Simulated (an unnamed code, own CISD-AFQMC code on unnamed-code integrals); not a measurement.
CHNSi, SMILES `[C-]#[N+][SiH]` (excited triplet) (charge 0, multiplicity 3). This triplet is an excited state, 1.39 eV above the relaxed singlet at the level composite: frozen-core CCSD(T) with HF/cc-pVQZ and the correlation energy extrapolated as X^-3 from cc-pVTZ and cc-pVQZ, plus CCSDT(Q) minus CCSD(T) in cc-pVDZ // PBE0-D3(BJ)/def2-TZVP (unnamed code).

Cartesian coordinates (Å):
```xyz
4

C      1.7743    -0.7802    -0.1241
N      0.7602    -0.1818    -0.1900
Si    -0.6252     0.8153    -0.3327
H     -1.9094     0.1467    -0.0001
```
Charge 0, spin multiplicity 3.

Frozen-core energies in cc-pVDZ from the unnamed code at a geometry from PBE0-D3(BJ)/def2-TZVP; the HF reference has <S^2> = 2.02 and the T1 diagnostic is 0.021.

```csv
level,energy (Ha),difference from CCSDT(Q) (mHa)
HF,-381.75322,361.55
MP2,-382.07317,41.60
CCSD,-382.09823,16.54
CCSD(T),-382.11256,2.21
CCSDT,-382.11354,1.23
"phaseless AFQMC, CISD trial (own CISD-AFQMC code on the unnamed code integrals; ±0.40 mHa)",-382.11370,1.07
CCSDT(Q),-382.11477,0.00
```
